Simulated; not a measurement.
A user runs the unnamed code on RuSi (P2_13, 8 atoms in the cell) and asks whether the run is sound. The aim is a self-consistent single point with DFT, PBE, plane waves, PAW files.

Cell that was meant: a = 4.8006 Å, b = 4.8006 Å, c = 4.8006 Å, α = 90.00°, β = 90.00°, γ = 90.00°.

Part of the input:

Input for the unnamed code:
```yaml
    - { symbol: Ru, position: [0.12800000, 0.12800000, 0.12800000] }
    - { symbol: Ru, position: [0.62800000, 0.37200000, 0.87200000] }
basis:
  ecutwfc: 105.0
kpoints:
  mp_grid:
    grid: [6, 6, 6]
```

Output (repeated stretches shortened):

```
   [... lines left out ...]
Symmetry: 12 space group operations
Space group: P213 (ITA 198), of the structure as read, at distance tolerance 4.8e-5 Å
k-points: 24 of 216 (time reversal used)
Initial density: superposition of atomic densities (chi_scale 0.1, normalization cell, long waves kept (reshape's long-wave potential 0.00 eV rms))
Initial wavefunctions: pseudopotential atomic-orbital guess
Eigensolver: davidson
Functional: x = pbe(κ = 0.804, μ = 0.2195149727645171), c = pbe(β = 0.06672455060314922)
SCF iter   1: F=—  HF=-25833.450329 eV  |F-HF|=—  |Δ(HF+E_count)|=         —  Δρ=5.70e-1  dr2=4.24e2  ethr=3.10e-3  ⟨swp⟩=7.8  Hψ=4667  notcnv=0
all-band conjugate gradients solve this SCF's bands
preconditioner: auto → Resta (q_TF=auto, 2.585 Å⁻¹)
SCF iter   2: F=—  HF=-25707.542278 eV  |F-HF|=—  |Δ(HF+E_count)|=    1.26e2  Δρ=3.55e-1  dr2=1.47e2  ethr=3.10e-3  ⟨swp⟩=3.8  Hψ=2934  notcnv=0  defer=66
   [... lines left out ...]
SCF iter   7: F=—  HF=-25635.293831 eV  |F-HF|=—  |Δ(HF+E_count)|=   2.27e-2  Δρ=7.16e-5  dr2=7.87e-6  ethr=1.42e-8  ⟨swp⟩=3.5  Hψ=2622  notcnv=0  defer=63
SCF iter   8: F=—  HF=-25635.293829 eV  |F-HF|=—  |Δ(HF+E_count)|=   1.77e-6  Δρ=3.89e-5  dr2=2.31e-6  ethr=9.84e-9  ⟨swp⟩=1.1  Hψ=1163  notcnv=0  defer=63
SCF iter   9: F=-25635.293828 eV  HF=-25635.293828 eV  |F-HF|=3.68e-9  |Δ(HF+E_count)|=   6.74e-7  Δρ=2.91e-6  dr2=9.98e-9  ethr=1.25e-10  ⟨swp⟩=11.6  Hψ=5612  notcnv=0
SCF 1 converged in 9 iterations: F = -25635.293828 eV  dr2 = 9.98e-9
Free energy (F): -25635.293828 eV
Internal energy: -25635.293515 eV  (E = F + TS)
E sigma→0 (E₀):  -25635.293672 eV
Entropy (-TS):   -0.000313 eV (-0.039 meV/atom)
Fermi energy:    20.259842 eV
--- Forces (eV/Å), atoms counted from 1 ---
  atom   1  Si    -0.00721544     0.00721544    -0.00721544
  atom   2  Si    -0.00721544    -0.00721544     0.00721544
  atom   3  Si     0.00721544     0.00721544     0.00721544
  atom   4  Si     0.00721544    -0.00721544    -0.00721544
  atom   5  Ru     0.02939585    -0.02939585     0.02939585
  atom   6  Ru     0.02939585     0.02939585    -0.02939585
  atom   7  Ru    -0.02939585    -0.02939585    -0.02939585
  atom   8  Ru    -0.02939585     0.02939585     0.02939585
--- Stress (GPa, compression-positive) ---
       81.795248       0.000000      -0.000000
        0.000000      81.795248       0.000000
       -0.000000       0.000000      81.795248
  P = ⅓ Tr σ = 81.7952 GPa (817.952 kbar)
  The stress holds the Pulay correction. Without it, at fixed plane waves, as pw.x and ABINIT print it: P = -1219.8950 GPa
```

Question: Is anything amiss in this input, and did it matter?

Answer: The run is not sound. The fault is a basis or grid far too coarse for these potentials. Far below the cutoff that the potentials were made for, the basis cannot represent the orbitals near the nuclei, and energies, forces and above all the stress go wrong. To fix it, restore the cutoff that the potentials need and check convergence. The run converged in 9 iterations without an error; against the sound input the free energy goes up by 53.5 eV/atom, the pressure goes from -8.66 to 81.80 GPa and the largest force goes from 0.203 to 0.051 eV/Å. At a fixed set of plane waves, without the program's Pulay estimate, the pressure is -1219.89 GPa against -8.80 GPa.

An input that runs soundly differs in these lines (not the only fix; some lines may just follow from the change or write a value another way):
```diff
-  ecutwfc: 105.0
+  ecutwfc: 420.0
```

With that input, the run converged in 8 iterations: free energy E − TS (on the zero of these files) -26063.1134 eV; top of the valence band (on the code's own zero) 16.75 eV; gap on the k-point mesh 0.24 eV; pressure -8.66 GPa; largest force (vector length) 0.203 eV/Å (DFT, PBE, plane waves, PAW files).

On the sound input: the starting cell has typed, rounded lattice constants, without a prior relaxation at this level. Its lattice was rescaled by a random factor within 2.5 % of one. Spin polarisation is off. With a pressure of about -9 GPa the cell is away from its equilibrium volume at this level. The unnamed code's pressure includes its estimate of the finite-basis (Pulay) stress.
